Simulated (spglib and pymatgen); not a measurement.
**Li$_{2}$WS$_{4}$ in P-42m**

Space group P-42m (No. 111); a = 6.0698 Å, b = 6.0698 Å, c = 5.4501 Å, α = 90.00°, β = 90.00°, γ = 90.00°

```json
[
 {"atom": "Li", "site": "2e", "symmetry": "222.", "x": "0.0000", "y": "0.5000", "z": "0.0000"},
 {"atom": "W", "site": "1a", "symmetry": "-42m", "x": "0.0000", "y": "0.0000", "z": "0.0000"},
 {"atom": "S", "site": "4n", "symmetry": "..m", "x": "0.2131", "y": "0.2131", "z": "0.2298"}
]
```

Task: Describe the stacking of atomic layers parallel to (110) and the surface mesh of an ideal cut.

Result: Surface mesh 5.450 Å × 8.584 Å, angle 90.0°, area 46.78 Å². The stacking repeats (up to a lateral shift) every 4.292 Å. Layers (atoms within 0.1 Å grouped), per mesh:

```tsv
layer	height (Å)	atoms	gap to next (Å)
1	0.00	S	0.32
2	0.32	Li2	0.32
3	0.63	S	1.83
4	2.46	W S2	1.83
```

Coordinates from mp-861184 of the Materials Project (computed, not measured). (spglib and pymatgen; tolerance 0.01 Å.)
